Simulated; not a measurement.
# Refining one setting for Sr2LaSbO6 (Fm-3m, 10 atoms in the cell)

```
Sr2LaSbO6
1.0
    0.00000     4.32076     4.32076
    4.32076     0.00000     4.32076
    4.32076     4.32076     0.00000
Sr La Sb O
2 1 1 6
Direct
  0.25000   0.25000   0.25000
  0.75000   0.75000   0.75000
  0.50000   0.50000   0.50000
  0.00000   0.00000   0.00000
  0.76873   0.23127   0.23127
  0.23127   0.76873   0.76873
  0.23127   0.76873   0.23127
  0.76873   0.23127   0.76873
  0.23127   0.23127   0.76873
  0.76873   0.76873   0.23127
```

Method: HSE06, default PAW files made with PBE (plane waves).

The starting cell comes from a database of computed structures (which also holds hypothetical and non-ambient phases and stackings), without a prior relaxation at this level. Spin-orbit coupling is off. In the base run, with a pressure of about -4 GPa the cell is away from its equilibrium volume at this level. The program's pressure includes its estimate of the finite-basis (Pulay) stress.

Held fixed: basis.ecutwfc = 420 eV; hamiltonian.xc = hse06; hamiltonian.pseudopotentials = {kind: paw} (the program's default PAW files); scf.occupations.method = fixed.

ΔF is the free energy per atom less that of the last row (5 5 5).

The series runs over kpoints.mp_grid.grid = 1 1 1; 2 2 2; 3 3 3; 5 5 5.

Question: From which setting on does the largest force stay within 0.005 eV/Å of the last one?

Answer: From kpoints.mp_grid.grid = 3 3 3 on; the one before it is off by 0.040 eV/Å. Only the last setting checks this, so the series should go further.

Question: From which setting on does the pressure stay within 0.5 GPa of the last one?

Answer: From kpoints.mp_grid.grid = 2 2 2 on; the one before it is off by 5.8 GPa. The value it settles on is -4.4 GPa at this level of theory and with the other settings as held.

```csv
kpoints.mp_grid.grid,ΔF (meV/atom),pressure (GPa),largest force (eV/Å),gap on the mesh (eV),k-points,iterations,rough core time (s)
1 1 1,424.9,1.40,0.006,4.655,1,19,20
2 2 2,9.9,-4.24,0.546,4.884,3,18,60
3 3 3,0.11,-4.36,0.504,4.886,4,17,100
5 5 5,0.00,-4.36,0.505,4.885,10,17,4000
```

The gap is read on the k-point mesh of the run and can differ from the gap over the whole zone at this level.

Keys are those of the program.
